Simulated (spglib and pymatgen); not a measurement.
YbZn: a form to analyse

YbZn is modelled in the cubic space group Pm-3m (No. 221), the CsCl type structure, Pearson symbol cP2. Lattice parameters: a = 3.6118 Å, b = 3.6118 Å, c = 3.6118 Å, α = 90.00°, β = 90.00°, γ = 90.00°. Yb on 1a is coordinated by 8 Zn at 3.128 Å and 6 Yb at 3.612 Å. Zn on 1b sees 8 Yb at 3.128 Å (cubic). (Neighbours: up to the widest gap in distance over summed covalent radii, below 1.35, at either atom.)

Question: Which lines does a powder of this crystal give with neutron radiation (λ = 1.5401 Å)?

Answer: Simulated powder pattern, neutron, λ = 1.5401 Å (kinematic, ideal powder, no thermal factors, coherent scattering alone; the 30 strongest lines at most, above 1 %, up to 2θ = 90°):

```json
[
 {"2θ (°)": "24.62", "d (Å)": "3.612", "I/Imax (%)": "14", "hkl": "(100)"},
 {"2θ (°)": "35.10", "d (Å)": "2.554", "I/Imax (%)": "100", "hkl": "(110)"},
 {"2θ (°)": "43.34", "d (Å)": "2.085", "I/Imax (%)": "6.3", "hkl": "(111)"},
 {"2θ (°)": "50.48", "d (Å)": "1.806", "I/Imax (%)": "26", "hkl": "(200)"},
 {"2θ (°)": "56.95", "d (Å)": "1.615", "I/Imax (%)": "12", "hkl": "(210)"},
 {"2θ (°)": "62.97", "d (Å)": "1.474", "I/Imax (%)": "75", "hkl": "(211)"},
 {"2θ (°)": "74.18", "d (Å)": "1.277", "I/Imax (%)": "30", "hkl": "(220)"},
 {"2θ (°)": "79.53", "d (Å)": "1.204", "I/Imax (%)": "9.6", "hkl": "(221)+(300)"},
 {"2θ (°)": "84.79", "d (Å)": "1.142", "I/Imax (%)": "52", "hkl": "(310)"}
]
```

The structure is the DFT-relaxed one (GGA, GGA+U or r2SCAN) of Materials Project entry mp-1703. By spglib and pymatgen, symprec 0.01 Å.
